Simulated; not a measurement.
# Bands, cutoff and cost in G0W0 for NaSrYWO6 (F-43m), part 2 of 2

How do accuracy and time trade against each other in G0W0 on NaSrYWO6 (F-43m)?

G0W0 on PBE, plane waves, PAW; PAW set soft_1. Known limits of the many-body steps: not at the basis limit; no spin-orbit coupling; coarse k mesh.

So far. Step 4 (796 empty bands, screening to 180 eV): Against the run with 4×4×4 mesh, 370 empty bands, screening to 108 eV, PAW set soft_1 files, the gap moves by +0.04 eV.

## 5. Changing the k mesh: 2×2×2 mesh, 370 empty bands, screening to 108 eV, PAW set soft_1 files

Only the mesh changes. It samples the long-range screening, which converges on its own terms. Bands and cutoff differ from the step before, so it is read against an earlier run that matches them.

Contents of input.yaml:

```yaml
crystal:
  lattice:
    - [0.0, 4.17201834, 4.17201834]
    - [4.17201834, 0.0, 4.17201834]
    - [4.17201834, 4.17201834, 0.0]
  atoms:
    - { symbol: Na, position: [0.25, 0.25, 0.25] }
    - { symbol: Sr, position: [0.75, 0.75, 0.75] }
    - { symbol: "Y", position: [0.5, 0.5, 0.5] }
    - { symbol: W, position: [0.0, 0.0, 0.0] }
    - { symbol: O, position: [0.76666543, 0.23333457, 0.23333457] }
    - { symbol: O, position: [0.23333457, 0.76666543, 0.76666543] }
    - { symbol: O, position: [0.76666543, 0.76666543, 0.23333457] }
    - { symbol: O, position: [0.23333457, 0.23333457, 0.76666543] }
    - { symbol: O, position: [0.23333457, 0.76666543, 0.23333457] }
    - { symbol: O, position: [0.76666543, 0.23333457, 0.76666543] }
kpoints:
  mp_grid: { grid: [2, 2, 2] }
hamiltonian:
  xc: pbe
  pseudopotentials: { kind: paw, paw: { folder: soft_1 } }
scf:
  occupations: { method: fixed }
gw:
  n_empty_bands: 370
  ecut_chi: 108
  qp_bands: [v3, c3]
  qp_kpoints: band_edges
  screening: { model: contour_deformation }
```

Started as:

```sh
$ dft run input.yaml --threads 2 --pin off --max-ram 92160MiB --backend cuda --events-out ev --progress --plain --runs-dir out --devices 1 --max-vram 13GiB
```

Numbers of over 12 decimals in the logs are rounded to 6 here.

Log:

```text
GPUs: using 1 of 1 available (devices: 1).
[...]
GPU FFT provider: cuFFT
GPU libraries: cuBLAS 13.8.2, cuFFT 12.4.0, cuSOLVER 12.3.4
Crystal: 10 atoms, lattice volume = 145.234 Å³
Basis set: ecut = 420 eV, 2741 PW (Γ)
Bands: 50, of which v1, the nominal top of the filled ones, is band 40 counted from 1 (39 counted from 0)
Symmetry: 24 space group operations
[...]
k-points: 3 of 8
[...]
1    39      6.8213   -25.0893     4.7921   -19.7853  0.7174     6.3034     6.3094  root
[...]
2    40      7.2956   -25.7785     4.7543   -20.5945  0.7200     6.8621     6.8660  root
     2    41      9.7279   -13.1303    -4.4941   -18.4399  0.7797    10.5545    10.5435  root
     2    42     11.1728   -16.8441    -4.3592   -22.2735  0.7470    12.2659    12.2429  root
     2    43     11.1728   -16.8441    -4.3592   -22.2735  0.7470    12.2659    12.2429  root
[key lines of the parts left out:]
SCF converged after 10 iterations
Free energy (F): -22681.591675 eV
Fermi energy:    7.327018 eV
```

Run time: 6.6 s. Hardware: 1 × NVIDIA H100 80GB HBM3 (shared by 6 runs) with 2 threads of AMD EPYC 7R13 (Zen 3), shared host; peak memory 1.2 GiB; 7.9 s of CPU time.

Numbers from this step:

```yaml
bands_summed: 410
rpa_eps_infinity_on_this_mesh_eigenvalues: 5.246, 5.246, 5.246
plane_waves_in_the_screening_matrix: 339
g0w0_gap_on_the_mesh: 3.642 eV
k_of_the_valence_top: 0, 0, 0
k_of_the_conduction_bottom: 0, -0.5, -0.5
starting_gap_on_the_mesh: 2.401 eV
least_direct_g0w0_gap_on_the_computed_points: 3.678 eV
```

Against the run with 4×4×4 mesh, 370 empty bands, screening to 108 eV, PAW set soft_1 files, the gap moves by −0.11 eV, while the start moved by −0.05 eV.

## 6. Changing the frequency model: 4×4×4 mesh, 796 empty bands, screening to 180 eV, plasmon pole, PAW set soft_1 files

A plasmon pole stands in for the full frequency dependence of the screening; this run shows what that costs in accuracy. Bands and cutoff differ from the step before, so it is read against an earlier run that matches them.

input.yaml: that of step 5 with these lines changed.

```diff
@@ -17,3 +17,3 @@
 kpoints:
-  mp_grid: { grid: [2, 2, 2] }
+  mp_grid: { grid: [4, 4, 4] }
 hamiltonian:
@@ -24,6 +24,6 @@
 gw:
-  n_empty_bands: 370
-  ecut_chi: 108
+  n_empty_bands: 796
+  ecut_chi: 180.0
   qp_bands: [v3, c3]
   qp_kpoints: band_edges
-  screening: { model: contour_deformation }
+  screening: { model: godby_needs }
```

Log:

```text
GPUs: using 1 of 1 available (devices: 1).
[...]
GPU FFT provider: cuFFT
GPU libraries: cuBLAS 13.8.2, cuFFT 12.4.0, cuSOLVER 12.3.4
Crystal: 10 atoms, lattice volume = 145.234 Å³
Basis set: ecut = 420 eV, 2741 PW (Γ)
Bands: 50, of which v1, the nominal top of the filled ones, is band 40 counted from 1 (39 counted from 0)
Symmetry: 24 space group operations
[...]
k-points: 8 of 64 (time reversal used)
[...]
1    39      7.0506   -25.3618     4.5104   -20.2346  0.7630     6.4315     6.4338  root
[...]
7    40      6.9485   -25.2134     4.5512   -20.0201  0.7629     6.3039     6.3064  root
     7    41     10.5201   -14.9894    -4.3088   -20.2002  0.8010    11.4243    11.4221  root
     7    42     10.5978   -15.4789    -4.2219   -20.6246  0.7974    11.5235    11.5215  root
     7    43     11.1657   -16.8263    -4.3544   -22.2592  0.7905    12.2470    12.2442  root
[key lines of the parts left out:]
SCF converged after 10 iterations
Free energy (F): -22681.781533 eV
Fermi energy:    7.282232 eV
```

Run time: 69 s. Hardware: 1 × NVIDIA H100 80GB HBM3 (shared by 6 runs) with 2 threads; peak memory 5.3 GiB.

This step gave:

| Quantity | Value |
| --- | --- |
| bands summed | 836 |
| plasmon-pole fit frequency | 27.56 eV |
| RPA ε∞ on this mesh (eigenvalues) | 4.349, 4.349, 4.349 |
| plane waves in the screening matrix | 821 |
| G0W0 gap on the mesh | 3.781 eV |
| k of the valence top | 0, 0, 0 |
| k of the conduction bottom | 0, -0.5, -0.5 |
| starting gap on the mesh | 2.453 eV |
| least direct G0W0 gap on the computed points | 3.810 eV |

Against the run with 4×4×4 mesh, 796 empty bands, screening to 180 eV, PAW set soft_1 files, the gap moves by −0.015 eV.

## 7. Changing the files and raising the bands: 4×4×4 mesh, 1180 empty bands, screening to 234 eV, hard PAW files

Other atomic data (hard PAW) test the pseudisation: the cutoff goes from 420 to 930 eV and the valence electrons from 80 to 94, which opens shells that were frozen. Bands and screening cutoff change too, so the step is no clean test of the files.

This step: G0W0 on PBE, plane waves, PAW.

input.yaml: that of step 6 with these lines changed.

```diff
@@ -20,3 +20,3 @@
   xc: pbe
-  pseudopotentials: { kind: paw, paw: { folder: soft_1 } }
+  pseudopotentials: { kind: paw, source: dft }
 scf:
@@ -24,6 +24,6 @@
 gw:
-  n_empty_bands: 796
-  ecut_chi: 180.0
+  n_empty_bands: 1180
+  ecut_chi: 234.0
   qp_bands: [v3, c3]
   qp_kpoints: band_edges
-  screening: { model: godby_needs }
+  screening: { model: contour_deformation }
```

Log:

```text
GPUs: using 1 of 1 available (devices: 1).
[...]
GPU FFT provider: cuFFT
GPU libraries: cuBLAS 13.8.2, cuFFT 12.4.0, cuSOLVER 12.3.4
Crystal: 10 atoms, lattice volume = 145.234 Å³
Basis set: ecut = 930 eV, 9377 PW (Γ)
Bands: 57, of which v1, the nominal top of the filled ones, is band 47 counted from 1 (46 counted from 0)
Symmetry: 24 space group operations
[...]
k-points: 8 of 64 (time reversal used)
[...]
1    46      7.6339   -25.3632     4.2595   -20.2316  0.7163     6.7451     6.7618  root
[...]
7    47      7.5317   -25.2184     4.3159   -20.0203  0.7139     6.6314     6.6495  root
     7    48     11.1103   -14.9511    -4.6068   -20.1676  0.7641    11.7256    11.7199  root
     7    49     11.1875   -15.4392    -4.5371   -20.5905  0.7600    11.8075    11.8017  root
     7    50     11.7581   -16.7878    -4.7511   -22.2298  0.7419    12.4580    12.4489  root
[key lines of the parts left out:]
SCF converged after 11 iterations
Free energy (F): -30178.150884 eV
Fermi energy:    7.865317 eV
```

Run time: 89 s. Hardware: 1 × NVIDIA H100 80GB HBM3 (shared by 6 runs) with 2 threads; peak memory 5.7 GiB; 2.3 min of CPU time.

Numbers from this step:

* bands summed: 1227
* RPA ε∞ on this mesh (eigenvalues): 4.350, 4.350, 4.350
* plane waves in the screening matrix: 1243
* G0W0 gap on the mesh: 3.850 eV
* k of the valence top: 0, 0, 0
* k of the conduction bottom: 0, -0.5, -0.5
* starting gap on the mesh: 2.457 eV
* least direct G0W0 gap on the computed points: 3.875 eV

Against the run with 4×4×4 mesh, 796 empty bands, screening to 180 eV, PAW set soft_1 files, the gap moves by +0.05 eV.

## 8. Side by side

Times are wall times on 1 × NVIDIA H100 80GB HBM3 (shared by 6 runs) with 2 threads of AMD EPYC 7R13 (Zen 3), shared host, good to a factor of about two.

| mesh | files | frequency | bands summed | cutoff (eV) | start (eV) | G0W0 (eV) | time | host memory (GiB) |
| --- | --- | --- | --- | --- | --- | --- | --- | --- |
| 4×4×4 | PAW set soft_1 | contour deformation | 170 | 54 | 2.453 | 3.871 | 15 s | 1.2 |
| 4×4×4 | PAW set soft_1 | contour deformation | 410 | 108 | 2.453 | 3.752 | 16 s | 1.5 |
| 4×4×4 | PAW set soft_1 | contour deformation | 836 | 180 | 2.453 | 3.797 | 32 s | 2.6 |
| 2×2×2 | PAW set soft_1 | contour deformation | 410 | 108 | 2.401 | 3.642 | 6.6 s | 1.2 |
| 4×4×4 | PAW set soft_1 | plasmon pole | 836 | 180 | 2.453 | 3.781 | 69 s | 5.3 |
| 4×4×4 | hard PAW | contour deformation | 1227 | 234 | 2.457 | 3.850 | 89 s | 5.7 |

How the two edges are built up, in eV (the quasiparticle level is the starting level plus Σx plus Σc less Vxc):

```
      run               edge  start      Σx     Σc     Vxc     Z     QP
170 bands        valence top   7.28  -25.76   4.87  -20.68  0.73   7.07
170 bands  conduction bottom   9.74  -13.33  -3.92  -18.45  0.79  10.94
410 bands        valence top   7.28  -25.76   4.63  -20.68  0.72   6.83
410 bands  conduction bottom   9.74  -13.33  -4.27  -18.45  0.79  10.59
836 bands        valence top   7.28  -25.76   4.41  -20.68  0.72   6.61
836 bands  conduction bottom   9.74  -13.33  -4.45  -18.45  0.79  10.41
```

## 9. Outcome

| Quantity | Value |
| --- | --- |
| 170 bands, 54 eV | 3.871 eV |
| 410 bands, 108 eV | 3.752 eV |
| 836 bands, 180 eV | 3.797 eV |
| mesh and start | 4×4×4, PBE |

From 170 to 836 bands the gap moves by −0.07 eV while the time grows 2.1-fold. Σc changes by −0.46 eV at the valence top and −0.53 eV at the conduction bottom, so the levels themselves move more than the gap between them. The gap turns back along the series, so no limit is drawn from it. On the 2×2×2 mesh in place of 4×4×4 the gap differs by −0.11 eV, of which −0.05 eV is already in the start. The plasmon-pole model gives −0.02 eV against contour deformation, 1 % of the correction, and saved no time in this program. With hard PAW files and 1227 bands the gap is 3.85 eV. The many-body steps are scalar-relativistic: spin-orbit coupling is not in them.

[Paths, hosts, dates, memory and timing lines, banners, echoed tables and standing remarks are left out of the program output.]

[Logs are printed without paths, hosts, clocks, repeated set-up lines and the standing remarks that a program may print on its own settings, such as how far it seeks lower states.]

[Runs of the session that timed out or met a known fault of the program may be left out.]

[Cells called generated may have been cut or substituted from an entry of the Crystallography Open Database or the Materials Project.]

[Hosts, paths, dates, database ids (printed as entryN), source tags and the programs' standing remarks are cut or masked in the printed files.]
